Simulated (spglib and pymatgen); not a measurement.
Total pair distribution g(r) of the ideal crystal, all pairs weighted alike, broadened by a Gaussian of σ = 0.08 Å:

```json
[
 {"r (Å)": "2.0", "g(r)": "0.00"},
 {"r (Å)": "2.1", "g(r)": "0.09"},
 {"r (Å)": "2.2", "g(r)": "1.48"},
 {"r (Å)": "2.3", "g(r)": "4.94"},
 {"r (Å)": "2.4", "g(r)": "3.48"},
 {"r (Å)": "2.5", "g(r)": "0.52"},
 {"r (Å)": "2.6", "g(r)": "0.02"},
 {"r (Å)": "2.7", "g(r)": "0.00"},
 {"r (Å)": "2.8", "g(r)": "0.02"},
 {"r (Å)": "2.9", "g(r)": "0.33"},
 {"r (Å)": "3.0", "g(r)": "1.47"},
 {"r (Å)": "3.1", "g(r)": "1.71"},
 {"r (Å)": "3.2", "g(r)": "0.50"},
 {"r (Å)": "3.3", "g(r)": "0.04"},
 {"r (Å)": "3.4", "g(r)": "0.21"},
 {"r (Å)": "3.5", "g(r)": "1.33"},
 {"r (Å)": "3.6", "g(r)": "2.68"},
 {"r (Å)": "3.7", "g(r)": "2.15"},
 {"r (Å)": "3.8", "g(r)": "1.92"},
 {"r (Å)": "3.9", "g(r)": "2.30"},
 {"r (Å)": "4.0", "g(r)": "1.03"},
 {"r (Å)": "4.1", "g(r)": "0.38"},
 {"r (Å)": "4.2", "g(r)": "0.13"},
 {"r (Å)": "4.3", "g(r)": "0.01"},
 {"r (Å)": "4.4", "g(r)": "0.00"},
 {"r (Å)": "4.5", "g(r)": "0.11"},
 {"r (Å)": "4.6", "g(r)": "0.67"},
 {"r (Å)": "4.7", "g(r)": "0.94"},
 {"r (Å)": "4.8", "g(r)": "0.82"},
 {"r (Å)": "4.9", "g(r)": "2.10"},
 {"r (Å)": "5.0", "g(r)": "1.90"},
 {"r (Å)": "5.1", "g(r)": "0.72"},
 {"r (Å)": "5.2", "g(r)": "1.15"},
 {"r (Å)": "5.3", "g(r)": "1.50"},
 {"r (Å)": "5.4", "g(r)": "0.74"},
 {"r (Å)": "5.5", "g(r)": "0.12"},
 {"r (Å)": "5.6", "g(r)": "0.03"},
 {"r (Å)": "5.7", "g(r)": "0.38"},
 {"r (Å)": "5.8", "g(r)": "1.51"},
 {"r (Å)": "5.9", "g(r)": "1.71"},
 {"r (Å)": "6.0", "g(r)": "0.97"}
]
```

Q: Pick the candidate that matches the pair distribution.
A) Cs2Ni3Se4, Fmmm (No. 69), a = 6.2070 Å, b = 10.5884 Å, c = 14.7319 Å, α = β = γ = 90.00°
B) In2Ni3Se2, R-3m, hexagonal axes (No. 166), a = b = 5.4202 Å, c = 14.1524 Å, α = β = 90.00°, γ = 120.00°
C) NiAsSe, P2₁3 (No. 198), a = b = c = 5.8400 Å, α = β = γ = 90.00°
D) Cs2PSe5, P-1 (No. 2), a = 7.4974 Å, b = 7.6240 Å, c = 10.3457 Å, α = 85.55°, β = 87.86°, γ = 85.27°

A: A, Cs2Ni3Se4, Fmmm (No. 69), a = 6.2070 Å, b = 10.5884 Å, c = 14.7319 Å, α = β = γ = 90.00°

Other candidates: In2Ni3Se2, DFT-relaxed, Materials Project mp-1078086; NiAsSe, DFT-relaxed, Materials Project mp-10846; Cs2PSe5, DFT-relaxed, Materials Project mp-569060.

Coordinates from mp-14336 of the Materials Project (computed, not measured). (spglib and pymatgen; tolerance 0.01 Å.)
